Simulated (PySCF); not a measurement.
HMoO, SMILES [OH][Mo] (connectivity only; charge and spin as stated), neutral, multiplicity 6.

Geometry optimised at PBE-D3(BJ)/def2-TZVPD. The spin state was assumed, not searched. The def2 effective core potentials stand for the cores of Mo; spin–orbit coupling is left out.

Computed with TDA-PBE/def2-TZVPD in PySCF.

Vertical excitations. 

Computed excitation energies, oscillator strengths and character:
| state | energy (eV) | λ (nm) | f | main pairs |
|---|---|---|---|---|
| root 1 | 1.34 | 927 | 0.005 | α HOMO→LUMO 100 % |
| root 2 | 1.84 | 675 | 0.006 | α HOMO−1→LUMO 98 % |
| root 3 | 2.26 | 549 | 0.004 | α HOMO−2→LUMO 65 %, α HOMO−4→LUMO 34 % |
| root 4 | 2.28 | 545 | 0.000 | α HOMO−3→LUMO 100 % |
| root 5 | 2.40 | 517 | 0.024 | α HOMO−4→LUMO 63 %, α HOMO−2→LUMO 30 % |
| root 6 | 2.93 | 424 | 0.000 | α HOMO→LUMO+1 100 % |
| root 7 | 3.22 | 386 | 0.011 | α HOMO→LUMO+2 71 %, α HOMO−1→LUMO+1 27 % |
| root 8 | 3.61 | 344 | 0.003 | α HOMO−1→LUMO+2 98 % |
| root 9 | 3.67 | 338 | 0.073 | α HOMO−1→LUMO+1 68 %, α HOMO→LUMO+2 22 % |
| root 10 | 3.72 | 333 | 0.010 | α HOMO−2→LUMO+1 67 %, α HOMO−4→LUMO+1 25 % |
Unrestricted roots are not spin-pure.
